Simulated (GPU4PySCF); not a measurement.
Hf(Cp)2(Me)2 (C12H16Hf), SMILES [CH3][Hf+2][CH3].c1cc[cH-]c1.c1cc[cH-]c1 (of its parts, which are bonded in the computed structure), neutral, multiplicity 1.

Geometry optimised at r2SCAN-D4/def2-TZVP. The spin state was assumed, not searched. The isomer is the one that the SMILES or the coordinates give; other isomers of the formula were not compared. The def2 effective core potentials stand for the cores of Hf; spin–orbit coupling is left out.

Two levels are set side by side: TDDFT-PBE/def2-SVPD (GPU4PySCF) and TDDFT-M06-2X/def2-SVPD (GPU4PySCF). Vertical, same geometry. The lowest singlet is HOMO→LUMO 99 % with PBE and HOMO−1→LUMO 68 %, HOMO−3→LUMO 26 % with the other functional; states are paired by order. Differences are taken from unrounded values.

```json
[
 {"quantity": "lowest singlet excitation (eV)", "TDDFT-M06-2X": "4.45"},
 {"quantity": "lowest triplet excitation (TDA) (eV)", "TDDFT-M06-2X": "4.27"}
]
```

Q: What does TDDFT-PBE give, and how far is it from TDDFT-M06-2X? (Estimate from the structure and the level; the computed values follow.)

A: 
```tsv
quantity	TDDFT-PBE	TDDFT-PBE minus TDDFT-M06-2X
lowest singlet excitation (eV)	3.94	-0.51
lowest triplet excitation (TDA) (eV)	3.70	-0.57
```

Functionals without exact exchange tend to place singlet excitations lower, as here. Differences between two approximate levels are no errors against the true value.
